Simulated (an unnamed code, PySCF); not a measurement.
Gas-phase reaction in SMILES: C1=CCC1 + 5 [H][H] (H2) → 4 C (CH4)
Geometries: B3LYP-D3(BJ)/def2-TZVP minima from the unnamed code, one conformer each, not searched for the lowest.

Wanted: energy of full hydrogenation (electronic energy difference), in kcal/mol. Cores are frozen in the correlated levels unless marked. No spin-orbit coupling. No relativistic terms. Basis-set limits of correlation are two-point, X^-3; Hartree-Fock from the larger set. [CCSD(T)-MP2]/basis is that difference in the basis named.

RI-MP2/CBS(cc-pVTZ,cc-pVQZ)+[CCSD(T)-MP2]/cc-pVTZ (unnamed code) gives -132.5 kcal/mol.

Task: Another calculation gave -137.7 kcal/mol. Which level was it?
A) B2PLYP/def2-TZVPD (unnamed code)
B) SVWN5/def2-TZVPD (unnamed code)
C) HF/def2-TZVPD (PySCF)
D) revPBE/def2-TZVPD (unnamed code)

Result: B, SVWN5/def2-TZVPD (unnamed code). The others give -134.5 (B2PLYP), -128.1 (revPBE), -146.5 (HF) kcal/mol.
